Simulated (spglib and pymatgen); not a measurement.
Simulated powder pattern, Cu Kα1, λ = 1.54056 Å (kinematic, ideal powder, no thermal factors, no anomalous dispersion; the 14 strongest lines at most, above 1 %, up to 2θ = 90°):

```
2θ (°)  I/Imax (%)
------  ----------
14.46           41
22.64           28
29.06           41
31.06          100
31.54           40
38.64           22
42.14           26
42.44           18
44.37           29
44.38           46
45.32           55
52.78           24
56.47           18
74.50           15
```

Question: To which candidate does the pattern belong?
(A) NiP3W2, C2/m (No. 12), a = 12.6728 Å, b = 3.2565 Å, c = 8.5399 Å, α = γ = 90.00°, β = 105.03°
(B) NiWO4, P2/c (No. 13), a = 4.5819 Å, b = 5.6607 Å, c = 4.9190 Å, α = γ = 90.00°, β = 90.05°
(C) NiPW, P-62m (No. 189), a = b = 5.8352 Å, c = 3.7862 Å, α = β = 90.00°, γ = 120.00°
(D) TiP2W, Imm2 (No. 44), a = 3.2166 Å, b = 3.2849 Å, c = 11.1480 Å, α = β = γ = 90.00°

Answer: A, NiP3W2, C2/m (No. 12), a = 12.6728 Å, b = 3.2565 Å, c = 8.5399 Å, α = γ = 90.00°, β = 105.03°

Other candidates: NiPW, DFT-relaxed, Materials Project mp-1079407; TiP2W, DFT-relaxed, Materials Project mp-1216676; NiWO4, DFT-relaxed, Materials Project mp-21179.

Coordinates from mp-29618 of the Materials Project (computed, not measured). By spglib and pymatgen, symprec 0.01 Å.
